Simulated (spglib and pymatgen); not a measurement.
Simulated powder pattern, Co Kα, λ = 1.79026 Å (kinematic, ideal powder, no thermal factors, no anomalous dispersion; the 14 strongest lines at most, above 1 %, up to 2θ = 90°):

```json
[
 {"2θ (°)": "22.19", "I/Imax (%)": "6.8"},
 {"2θ (°)": "32.23", "I/Imax (%)": "91"},
 {"2θ (°)": "43.20", "I/Imax (%)": "4.5"},
 {"2θ (°)": "45.27", "I/Imax (%)": "28"},
 {"2θ (°)": "45.75", "I/Imax (%)": "47"},
 {"2θ (°)": "49.09", "I/Imax (%)": "100"},
 {"2θ (°)": "62.75", "I/Imax (%)": "26"},
 {"2θ (°)": "64.36", "I/Imax (%)": "1.5"},
 {"2θ (°)": "66.32", "I/Imax (%)": "17"},
 {"2θ (°)": "67.43", "I/Imax (%)": "2.2"},
 {"2θ (°)": "72.32", "I/Imax (%)": "21"},
 {"2θ (°)": "80.70", "I/Imax (%)": "22"},
 {"2θ (°)": "81.04", "I/Imax (%)": "19"},
 {"2θ (°)": "86.42", "I/Imax (%)": "19"}
]
```

Task: Which structure gives this pattern?
A) Lu(FeB)2, I4/mmm (No. 139), a = b = 3.4385 Å, c = 9.3042 Å, α = β = γ = 90.00°
B) LuAlFe, Amm2 (No. 38), a = 8.5784 Å, b = 5.3246 Å, c = 9.1274 Å, α = β = γ = 90.00°
C) Lu(FeSn)6, P6/mmm (No. 191), a = b = 5.4125 Å, c = 8.9378 Å, α = β = 90.00°, γ = 120.00°
D) LuCo3B2, P6/mmm (No. 191), a = b = 4.9176 Å, c = 2.9677 Å, α = β = 90.00°, γ = 120.00°

Result: A, Lu(FeB)2, I4/mmm (No. 139), a = b = 3.4385 Å, c = 9.3042 Å, α = β = γ = 90.00°

Other candidates: LuCo3B2, DFT-relaxed, Materials Project mp-15709; Lu(FeSn)6, DFT-relaxed, Materials Project mp-1104975; LuAlFe, DFT-relaxed, Materials Project mp-1222488.

The structure is the DFT-relaxed one (GGA, GGA+U or r2SCAN) of Materials Project entry mp-12061. By spglib and pymatgen, symprec 0.01 Å.
